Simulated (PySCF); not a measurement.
C2H4BF3, SMILES CBC(F)(F)F (PBE0/def2-SVP optimised geometry):

```
10

B     -0.107    -0.737     0.000
C     -0.948     0.631     0.000
F     -0.219     1.739    -0.199
F     -1.562     0.777     1.189
F     -1.897     0.616    -0.950
H     -0.773    -1.739     0.082
C      1.437    -0.737     0.000
H      1.897     0.180    -0.395
H      1.891    -1.634    -0.442
H      1.692    -0.776     1.082
```

Method: PBE0/def2-TZVP (PySCF).

**Question.** What are the frontier orbital energies and the dipole moment?

**Answer.** HOMO-2 -11.60 eV, HOMO-1 -10.10 eV, HOMO -9.51 eV, LUMO -1.97 eV, LUMO+1 0.91 eV; dipole moment 2.50 D.

On the same geometry PBE/def2-TZVP run with PySCF gives HOMO-2 -9.41 eV, HOMO-1 -8.56 eV, HOMO -7.88 eV, LUMO -2.97 eV, LUMO+1 0.19 eV; dipole moment 2.35 D.

Meta-Löwdin charges at PBE0/def2-TZVP: B1 0.13, C2 0.69, F3 -0.28, F4 -0.28, F5 -0.28, H6 0.03, C7 -0.47, H8 0.14, H9 0.14, H10 0.17.
